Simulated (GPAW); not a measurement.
# 2H-HfI2 monolayer: simulated STM images, part 2 of 2

Aim: Tersoff-Hamann images of 2H-HfI2 monolayer at several biases.

GPAW 26.7.0; GPAW, PAW setups; layer in a repeated cell with vacuum, relaxation of atoms and in-plane cell (the session's first sound run).

So far. Step 2 (Relaxation): The relaxation lowered the energy of the cell by 0.416 eV (energies extrapolated to zero smearing; the optimiser's log prints free energies). The largest force left on a free atom is 2.5e-4 eV/Å.

### Step 3. The slab's potential (continued)

Level of this step: GPAW, PAW setups; slab in vacuum (GPAW).

Tip height over the top atom over a1 and a2. Sample bias 1.5 V, constant current at the mean current 4.0 Å over the top atom.

Values in Å, 12 rows by 16 columns, each cell a mean:
```
3.994 3.993 3.993 3.993 3.993 3.992 3.991 3.991 3.991 3.991 3.993 3.994 3.993 3.993 3.993 3.994
3.995 3.993 3.992 3.990 3.987 3.984 3.982 3.981 3.982 3.986 3.989 3.991 3.992 3.994 3.996 3.997
3.998 3.994 3.989 3.984 3.979 3.975 3.973 3.975 3.979 3.984 3.989 3.994 3.998 4.002 4.003 4.002
3.999 3.993 3.986 3.979 3.974 3.972 3.972 3.974 3.980 3.987 3.995 4.000 4.006 4.009 4.009 4.005
4.001 3.992 3.984 3.977 3.973 3.973 3.975 3.981 3.990 3.998 4.007 4.013 4.018 4.019 4.015 4.010
4.003 3.992 3.984 3.978 3.977 3.978 3.982 3.990 4.002 4.011 4.019 4.024 4.026 4.025 4.021 4.013
4.001 3.992 3.987 3.985 3.985 3.988 3.994 4.005 4.017 4.025 4.029 4.031 4.031 4.028 4.023 4.013
4.000 3.994 3.990 3.989 3.992 3.996 4.004 4.014 4.024 4.030 4.032 4.032 4.031 4.027 4.020 4.010
3.998 3.994 3.992 3.994 3.998 4.005 4.013 4.021 4.028 4.031 4.032 4.031 4.028 4.022 4.014 4.005
3.996 3.993 3.993 3.997 4.003 4.009 4.016 4.021 4.026 4.028 4.028 4.025 4.021 4.015 4.009 4.002
3.994 3.994 3.996 4.000 4.004 4.007 4.011 4.015 4.018 4.019 4.016 4.012 4.009 4.005 4.001 3.997
3.994 3.994 3.995 3.998 4.000 4.001 4.003 4.005 4.007 4.006 4.004 4.002 4.000 3.998 3.996 3.994
```
Columns: a1 from 0 to 0.944; rows upwards: a2 from 0 to 0.944.

Local density of states summed over the bias window over a1 and a2. Sample bias 1.5 V, constant height 4.0 Å over the top atom.

Ten even steps from '_' (1.67 × 1e-4 arbitrary) to '@' (1.83 × 1e-4 arbitrary):
```
====--========================--====
==----------::::::::::----------====
====----::::........::::----========
====--::....______....::--====++++++
====--::..________..::--====++++++++
++==::..__________..::==++++******++
++==::..________..::==++****####****
++==::..______..::==++**##%%%%%%##**
++==::........::==++**%%%%@@@@%%%%**
++==::::..::::==++**%%@@@@@@@@@@%%**
++==--::::--==++**%%@@@@@@@@@@@@%%**
++==------==++**##%%@@@@@@@@@@%%##**
====----====++**%%@@@@@@@@@@@@%%**++
====--====++**##%%@@@@@@@@@@%%##**++
==----==++++**##%%%%@@@@%%%%##**++++
========++++****##%%%%%%##****++++==
========++++++************++++++====
============++++++++++++++==========
```
Columns: a1 from 0 to 0.944; rows upwards: a2 from 0 to 0.944.

The layer is gapped, so the Fermi level lies somewhere inside the gap, set by smearing and numerics, and these work functions are no property of the material; the band edges below the vacuum level are. The potential is flat to 4.3e-5 eV/Å where it is read, so the vacuum is wide enough.

### Step 4. A changed run

One more run, with changed settings.

run.py reads:

```python
import json
import numpy as np
from ase import Atoms
from gpaw import GPAW, PW

slab = Atoms(
    ['I', 'Hf', 'I'],
    positions=[
        [0.00000, 2.17711, 9.00000],
        [0.00000, -0.00000, 10.94996],
        [0.00000, 2.17711, 12.89990]],
    cell=[[3.77086, -0.0, 0.0], [-1.88543, 3.26565, 0.0], [0.0, 0.0, 21.8999]],
    pbc=[True, True, False])

slab.calc = GPAW(mode=PW(400), xc='PBE', kpts={'size': (9, 9, 1), 'gamma': True},
                 occupations={'name': 'fermi-dirac', 'width': 1.0}, nbands='160%',
                 convergence={'density': 1e-05}, maxiter=75,
                 poissonsolver={'dipolelayer': 'xy'},
                 symmetry={'tolerance': 1e-3}, txt='slab.txt')
result = {}
energy = slab.get_potential_energy()
fermi = slab.calc.get_fermi_level()
v = slab.calc.get_electrostatic_potential().mean((0, 1)) - fermi
n = slab.calc.get_pseudo_density().mean((0, 1))
L = slab.cell[2, 2]
z = np.arange(len(v)) * L / len(v)
low, high = slab.positions[:, 2].min(), slab.positions[:, 2].max()
below, above = np.interp([low - 6.8, high + 6.8], z, v)
slopes = [np.interp(x, z, np.gradient(v, z)) for x in (low - 6.8, high + 6.8)]
eps = np.array([[slab.calc.get_eigenvalues(k, s) for k in range(len(slab.calc.get_ibz_k_points()))]
                for s in range(slab.calc.get_number_of_spins())]) - fermi
top, bottom = eps[eps < 0].max(), eps[eps > 0].min()
dipole = slab.get_dipole_moment()[2]
print(f'energy {energy:.4f} eV, Fermi level {fermi:.4f} eV, dipole {dipole:.5f} e A')
print(f'potential 6.8 A off the faces, from the Fermi level: lower {below:.4f} eV, upper {above:.4f} eV')
print(f'slope of the potential there: lower {slopes[0]:.5f}, upper {slopes[1]:.5f} eV/A')
print(f'nearest levels on the mesh: {top:.4f} and {bottom:.4f} eV')
print('magnetic moment', round(slab.get_magnetic_moment(), 3))
result.update(energy=energy, fermi=fermi, dipole=dipole, below=below, above=above, slopes=slopes, edges=[top, bottom],
              z=z.tolist(), v=v.tolist(), n=n.tolist(), positions=slab.positions.tolist(),
              forces=slab.get_forces(apply_constraint=False).tolist(), moments=slab.get_magnetic_moments().tolist())
json.dump(result, open('result.json', 'w'))
```

On the command line:

```console
> OMP_NUM_THREADS=1 OPENBLAS_NUM_THREADS=1 python run.py
```

The program printed:

```text
energy -12.0335 eV, Fermi level -0.3980 eV, dipole 0.00018 e A
potential 6.8 A off the faces, from the Fermi level: lower 4.5942 eV, upper 4.5931 eV
slope of the potential there: lower -0.04306, upper 0.04306 eV/A
nearest levels on the mesh: -0.1794 and 0.1951 eV
magnetic moment 0.0
```

Run time: 28 s. Hardware: 1 thread of Arm Neoverse V2, shared host; peak memory 0.21 GiB.

The run finished. A setting was moved off its sound value on purpose, so it serves as a test and not as the result.

The fault put into the input: a smearing of electronvolts (width = 1.0).

### Step 5. Outcome

* work function, both faces (Fermi level placed in the gap by the smearing): 2.86 eV
* ionisation energy from the upper face (highest filled level on the mesh): 3.22 eV
* electron affinity from the upper face (lowest empty Kohn-Sham level on the mesh): 2.41 eV
* dipole along the normal: 1.8e-4 e Å, near the numerical noise
* corrugation at -2 V: 0.192 Å
* corrugation at -1 V: 0.135 Å
* corrugation at 1.5 V: 0.0606 Å

**Reading.** The corrugation at constant current is largest at -2 V, where the tip height varies by 0.19 Å over the cell. Negative sample bias images filled states, positive bias empty ones. The levels nearest the Fermi level on the mesh lie 0.805 eV apart, so the slab is gapped there: the smearing puts the Fermi level inside the gap, and from either face the ionisation energy is the work function plus 0.36 eV. Both are Kohn-Sham levels on the mesh, and semilocal gaps are too small, so the affinity tends to come out too large and the ionisation energy too small. The images are of Tersoff-Hamann type: an s-wave tip, no tip-sample forces, heights closer than in a microscope. The starting lattice was a guess from atomic radii; the relaxation moved it by -7 %. With elements this heavy, spin-orbit coupling can move band edges by tenths of an eV. Biases count from a Fermi level whose place in the gap is arbitrary, so only their reach past the band edges has a meaning. The layer's cell and atoms come from the relaxation; spin-orbit coupling and temperature are left out.

[Logs are printed without paths, hosts, clocks, repeated set-up lines and the standing remarks that a program may print on its own settings, such as how far it seeks lower states.]

[Hosts, paths, dates, database ids (printed as entryN), source tags and the programs' standing remarks are cut or masked in the printed files.]
